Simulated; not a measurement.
Troubleshooting the program: a failed run on ZnIn2O4 (Fd-3m, 14 atoms in the cell). The aim is a self-consistent single point with DFT, LDA (PW92), plane waves, default PAW files made with PBE.

Cell that was meant: a = 6.1273 Å, b = 6.1273 Å, c = 6.1273 Å, α = 60.00°, β = 60.00°, γ = 60.00°.

Part of the input:

Input for the program:
```yaml
  pseudopotentials: { kind: paw }
scf:
  occupations: { method: methfessel_paxton, width: 0.272 }
  max_iter: 2
output:
  forces: true
  eigenvalues: true
```

Log, with long lists cut:

```
SCF iter   1: F=—  HF=-32763.463843 eV  |F-HF|=—  |Δ(HF+E_count)|=         —  Δρ=1.99e-2  dr2=5.18e-1  ethr=1.77e-3  ⟨swp⟩=6.2  Hψ=14689  notcnv=0
all-band conjugate gradients solve this SCF's bands
preconditioner: auto → Resta (q_TF=auto, 2.608 Å⁻¹)
SCF iter   2: F=—  HF=-32763.316044 eV  |F-HF|=—  |Δ(HF+E_count)|=   1.48e-1  S|Δr|=    0.00e0  Δρ=4.74e-3  dr2=1.68e-2  ethr=4.18e-4  ⟨swp⟩=6.2  Hψ=9547  notcnv=0
Error: did not converge after 2 iterations: dr2 = 1.68e-2 (threshold 1.00e-7), under the density mixer `msr1`, which `scf.mixing.algorithm: auto` chose by the deck's other keys (type `scf.mixing.algorithm: msr1` to keep it); raise `scf.max_iter`, which need not help a stalled SCF, or adjust the mixing (`scf.mixing`) or, under a smearing, its width (`scf.occupations.width`, in either direction: another width is another result); this SCF holds its density and magnetisation to the symmetry operations that it keeps, and cannot end on a state that breaks one of them: if the state sought breaks one, re-run with `crystal.symmetry.detect: false`, without `crystal.symmetry.time_reversal: [...]
```

Problem. What is wrong, and how is it fixed?

Solution. The fault is an iteration limit that is too low. The loop is cut before its threshold is met, so whatever is printed at the end is not self-consistent. To fix it, raise the limit, or leave it to the default. The run ended unconverged after 2 iterations.

An input that runs soundly differs in these lines (not the only fix; some lines may just follow from the change or write a value another way):
```diff
-  max_iter: 2
```

With that input, the run converged in 8 iterations: free energy E − TS (on the zero of these files) -32763.3090 eV; gap on the k-point mesh 1.73 eV; pressure 19.09 GPa; largest force (vector length) 2.901 eV/Å (DFT, LDA (PW92), plane waves, default PAW files made with PBE).

On the sound input: the starting cell was generated: these elements placed on a structure prototype, without a prior relaxation; it need not be a known phase or ordering of this composition. With a pressure of about 19 GPa the cell is away from its equilibrium volume at this level. Forces in this geometry exceed 1 eV/Å. The program's pressure includes its estimate of the finite-basis (Pulay) stress. Without the estimate this run gives 18.14 GPa.
